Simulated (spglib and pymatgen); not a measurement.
# BaFe₂PbO₅ in Pnma

Space group Pnma (No. 62); a = 5.857 Å, b = 4.026 Å, c = 21.607 Å, α = β = γ = 90.00°

```json
[
 {"atom": "Ba", "site": "4c", "symmetry": ".m.", "x": "0.0199", "y": "0.2500", "z": "0.6846"},
 {"atom": "Fe", "site": "4c", "symmetry": ".m.", "x": "0.4779", "y": "0.2500", "z": "0.3133"},
 {"atom": "Fe", "site": "4c", "symmetry": ".m.", "x": "0.4806", "y": "0.2500", "z": "0.0532"},
 {"atom": "Pb", "site": "4c", "symmetry": ".m.", "x": "0.0108", "y": "0.2500", "z": "0.9289"},
 {"atom": "O", "site": "4c", "symmetry": ".m.", "x": "0.0594", "y": "0.2500", "z": "0.5374"},
 {"atom": "O", "site": "4c", "symmetry": ".m.", "x": "0.2141", "y": "0.2500", "z": "0.1090"},
 {"atom": "O", "site": "4c", "symmetry": ".m.", "x": "0.2333", "y": "0.2500", "z": "0.3908"},
 {"atom": "O", "site": "4c", "symmetry": ".m.", "x": "0.2284", "y": "0.2500", "z": "0.2499"},
 {"atom": "O", "site": "4c", "symmetry": ".m.", "x": "0.0204", "y": "0.2500", "z": "0.8230"}
]
```

Q: Generate every atomic position in the conventional cell.

A: 36 atoms, in fractional coordinates:

```tsv
atom	x	y	z
Ba	0.0199	0.2500	0.6846
Ba	0.4801	0.7500	0.1846
Ba	0.5199	0.2500	0.8154
Ba	0.9801	0.7500	0.3154
Fe	0.0221	0.7500	0.8133
Fe	0.4779	0.2500	0.3133
Fe	0.5221	0.7500	0.6867
Fe	0.9779	0.2500	0.1867
Fe	0.0194	0.7500	0.5532
Fe	0.4806	0.2500	0.0532
Fe	0.5194	0.7500	0.9468
Fe	0.9806	0.2500	0.4468
Pb	0.0108	0.2500	0.9289
Pb	0.4892	0.7500	0.4289
Pb	0.5108	0.2500	0.5711
Pb	0.9892	0.7500	0.0711
O	0.0594	0.2500	0.5374
O	0.4406	0.7500	0.0374
O	0.5594	0.2500	0.9626
O	0.9406	0.7500	0.4626
O	0.2141	0.2500	0.1090
O	0.2859	0.7500	0.6090
O	0.7141	0.2500	0.3910
O	0.7859	0.7500	0.8910
O	0.2333	0.2500	0.3908
O	0.2667	0.7500	0.8908
O	0.7333	0.2500	0.1092
O	0.7667	0.7500	0.6092
O	0.2284	0.2500	0.2500
O	0.2716	0.7500	0.7500
O	0.7284	0.2500	0.2500
O	0.7716	0.7500	0.7500
O	0.0204	0.2500	0.8230
O	0.4796	0.7500	0.3230
O	0.5204	0.2500	0.6770
O	0.9796	0.7500	0.1770
```

Coordinates from mp-1215009 of the Materials Project (computed, not measured). Worked out with spglib and pymatgen to 0.01 Å.
